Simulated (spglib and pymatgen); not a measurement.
Film: Eu2Sn, Pnma (No. 62), a = 7.3044 Å, b = 5.5265 Å, c = 9.7952 Å, α = β = γ = 90.00°.

Substrate: MgO, Fm-3m (No. 225), a = b = c = 4.1940 Å, α = β = γ = 90.00°; face (111).

Question: Find a small coincidence cell for low-index faces of Eu2Sn on MgO (111), and its misfit.

Answer: This is not unique; one that fits is lattice matching after Zur and McGill, cells up to 250 Å², about 3 % in length and 1 % in angle, strain as put on the film; geometry alone, chemistry at the interface ignored.

```tsv
film face	film meshes	substrate meshes	area (Å²)	side 1 (Å)	side 2 (Å)	angle (°)	strain 1 (%)	strain 2 (%)
(100)	none	–	–	–	–	–	–	–
(010)	none	–	–	–	–	–	–	–
(001)	4	21	159.9	8.90	18.52	76.1	-2.9	+2.2
(110)	none	–	–	–	–	–	–	–
```

MgO: The structure is the DFT-relaxed one (GGA, GGA+U or r2SCAN) of Materials Project entry mp-1265.

Structure: Materials Project mp-1213070, relaxed with DFT. Worked out with spglib and pymatgen to 0.01 Å.
